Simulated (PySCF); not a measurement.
Gas-phase reaction: 3 SiF3 + SiH4 ⇌ 4 SiHF + 5 F

Method: PySCF energies plus ideal-gas RRHO corrections (1 bar). † marks an energy on the PBE0/def2-TZVP geometry and frequencies; other levels use their own. MP2 and CCSD(T) freeze the core. Open shells (unrestricted): SiF3 (multiplicity 2), F (multiplicity 2, electronic degeneracy 6); the rest are closed-shell singlets. Spin-orbit splitting is ignored; it lowers the true energy and changes the entropy of F. SiHF: computed as isolated molecules; such fragments, hydroxides, amides, oligomers or adducts are transient or little studied in the gas. MP2 isn't extrapolated to the basis-set limit; its ΔH°(298 K) is 2655.6 kJ in def2-SVP and 2877.7 kJ in def2-TZVPP. CCSD(T) isn't extrapolated to the basis-set limit; its ΔH°(298 K) is 2435.0 kJ in def2-SVP and 2656.5 kJ in def2-TZVPP. The harmonic model lacks anharmonicity and excited electronic states, which grow with temperature; levels with a mode under 35 cm⁻¹ are left out.

```
level                ΔE electronic, kJ  ΔH°(298 K), kJ  ΔS°(298 K), J/K  ΔG°(1000 K), kJ
-------------------  -----------------  --------------  ---------------  ---------------
BLYP/def2-TZVP†                   2693            2654              705             1941
CCSD(T)/def2-TZVPP†               2696            2656              705             1944
MP2/def2-TZVPP†                   2917            2878              705             2165
PBE0/def2-TZVP                    2740            2701              705             1988
LDA/def2-TZVP†                    3196            3157              705             2444
ωB97M-V/def2-TZVP†                2694            2655              705             1943
```
ΔH° is lowest at BLYP/def2-TZVP† and highest at LDA/def2-TZVP†. No reference value is set beside these.
